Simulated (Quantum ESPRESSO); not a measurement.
A self-consistent single point of PbS (I4mm, 2 atoms in the cell) with Quantum ESPRESSO.

Method of the run: PBEsol, PseudoDojo standard norm-conserving (PBESOL) pseudopotentials (plane waves; Quantum ESPRESSO).

```
CELL_PARAMETERS angstrom
      0.00000     2.95515     2.95515
      2.95515     0.00000     2.95515
      2.95515     2.95515     0.00000
ATOMIC_POSITIONS crystal
  Pb 0.00846 0.00846 0.99154
  S  0.50000 0.50000 0.50000
```

Reference input (self-consistent single point, DFT, PBEsol, plane waves, PseudoDojo standard norm-conserving (PBESOL) pseudopotentials): ecutwfc = 65 Ry; occupations = smearing; smearing = fd; degauss = 0.00147 Ry; potentials = {Pb: Pb.upf, S: S.upf}; K_POINTS = automatic 7 7 7 0 0 0; conv_thr = 1e-10 Ry; mixing_beta = 0.7. This run's input differs from it in these lines:

```diff
@@ -33,3 +33,3 @@
 K_POINTS automatic
-7 7 7  0 0 0
+10 10 10  1 1 1
```

Log, with long lists cut:

```
     Self-consistent Calculation

     iteration #  1     ecut=    65.00 Ry     beta= 0.70

     Threshold (ethr) on eigenvalues was too large:
     Diagonalizing with lowered threshold

     total energy              =    -161.62074280 Ry
     estimated scf accuracy    <       0.10677422 Ry

     iteration #  2     ecut=    65.00 Ry     beta= 0.70

     total energy              =    -161.64836077 Ry
     estimated scf accuracy    <       0.08589276 Ry

     iteration #  3     ecut=    65.00 Ry     beta= 0.70

     total energy              =    -161.66599898 Ry
     estimated scf accuracy    <       0.00044708 Ry

   [... 5 blocks of this kind left out ...]

     iteration #  9     ecut=    65.00 Ry     beta= 0.70

     total energy              =    -161.66616479 Ry
     estimated scf accuracy    <          1.9E-10 Ry

     iteration # 10     ecut=    65.00 Ry     beta= 0.70
     End of self-consistent calculation

     Number of k-points >= 100: set verbosity='high' to print the bands.

     the Fermi energy is     8.8674 ev

!    total energy              =    -161.66616479 Ry
     estimated scf accuracy    <          7.6E-12 Ry
     smearing contrib. (-TS)   =      -0.00000000 Ry
     internal energy E=F+TS    =    -161.66616479 Ry

     convergence has been achieved in  10 iterations

     Forces acting on atoms (cartesian axes, Ry/au):

     atom    1 type  1   force =    -0.00000000    0.00000000   -0.00106434
     atom    2 type  2   force =     0.00000000   -0.00000000    0.00106434

     Total force =     0.001505     Total SCF correction =     0.000010

          total   stress  (Ry/bohr**3)                   (kbar)     P=       -2.73
  -0.00002100  -0.00000000   0.00000000           -3.09       -0.00        0.00
  -0.00000000  -0.00002100   0.00000000           -0.00       -3.09        0.00
  -0.00000000   0.00000000  -0.00001371           -0.00        0.00       -2.02

   JOB DONE.
```

The run converged in 10 iterations. Against the reference run the free energy rises by 1.6 meV/atom, the pressure hardly changes (-0.35 to -0.27 GPa), the largest force hardly changes (0.026 to 0.027 eV/Å) and the gap on the mesh goes from 0.898 to 0.625 eV.

The starting cell has typed, rounded lattice constants, without a prior relaxation at this level. Its lattice was rescaled by up to half a per cent. One atom was moved a little off its site on purpose. Spin-orbit coupling is off. Another mesh or the band path of this cell gives a smaller gap, so this value is not converged in the mesh.

Cost on one core of a shared machine: roughly 4 min.
